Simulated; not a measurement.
Potential energy curve for NH (anion, charge -1), lowest doublet found (which spin is the ground state isn't settled by this scan).

Methods: CASSCF(7,5)/aug-cc-pVDZ.

The active space was taken from AVAS on the full valence shells. The lowest solution found at each distance is kept, so the active orbitals can change their character along the curve. Natural occupation numbers of the active orbitals:

| R / Å | occupations |
|---|---|
| 0.74 | 2.00 2.00 1.99 1.00 0.01 |
| 0.80 | 2.00 2.00 1.99 1.00 0.01 |
| 0.84 | 2.00 2.00 1.99 1.00 0.01 |
| 0.89 | 2.00 2.00 1.99 1.00 0.01 |
| 0.92 | 2.00 2.00 1.98 1.00 0.02 |
| 0.96 | 2.00 2.00 1.98 1.00 0.02 |
| 1.01 | 2.00 2.00 1.98 1.00 0.02 |
| 1.03 | 2.00 2.00 1.98 1.00 0.03 |
| 1.07 | 2.00 2.00 1.97 1.00 0.03 |
| 1.11 | 2.00 2.00 1.97 1.00 0.03 |
| 1.16 | 2.00 2.00 1.96 1.00 0.04 |
| 1.22 | 2.00 2.00 1.95 1.00 0.05 |
| 1.27 | 2.00 2.00 1.94 1.00 0.06 |
| 1.37 | 2.00 2.00 1.92 1.00 0.08 |
| 1.49 | 2.00 2.00 1.89 1.00 0.11 |
| 1.63 | 2.00 2.00 1.85 1.00 0.15 |
| 1.82 | 2.00 2.00 1.79 1.00 0.21 |
| 2.02 | 2.00 2.00 1.71 1.00 0.29 |
| 2.25 | 2.00 2.00 1.59 1.00 0.41 |
| 2.54 | 2.00 2.00 1.42 1.00 0.58 |

Where the anion isn't bound against loss of the electron, the finite basis alone holds it.
